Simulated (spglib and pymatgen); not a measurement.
Ta7S12 in C2/m

Space group C2/m (No. 12); a = 5.7575 Å, b = 9.9745 Å, c = 12.8005 Å, α = γ = 90.00°, β = 98.62°

| atom | site | symmetry | x | y | z |
|---|---|---|---|---|---|
| Ta | 4i | m | 0.0837 | 0.0000 | 0.2499 |
| Ta | 8j | 1 | 0.0831 | 0.3332 | 0.2477 |
| Ta | 2a | 2/m | 0.0000 | 0.0000 | 0.0000 |
| S | 4i | m | 0.2085 | 0.5000 | 0.1220 |
| S | 8j | 1 | 0.2075 | 0.1662 | 0.1219 |
| S | 4i | m | 0.2114 | 0.0000 | 0.6297 |
| S | 8j | 1 | 0.2915 | 0.1676 | 0.3703 |

Problem. Describe the stacking of atomic layers parallel to (010) and the surface mesh of an ideal cut.

Solution. Surface mesh 5.758 Å × 12.800 Å, angle 98.6°, area 72.87 Å². The stacking repeats (up to a lateral shift) every 4.987 Å. Layers (atoms within 0.1 Å grouped), per mesh:

```
layer  height (Å)   atoms  gap to next (Å)
-----  ----------  ------  ---------------
1            0.01  S4 Ta2             1.66
2            1.67  S4 Ta2             1.66
3            3.33  S4 Ta3             1.66
```

Structure: Materials Project mp-1218055, relaxed with DFT. Worked out with spglib and pymatgen to 0.01 Å.
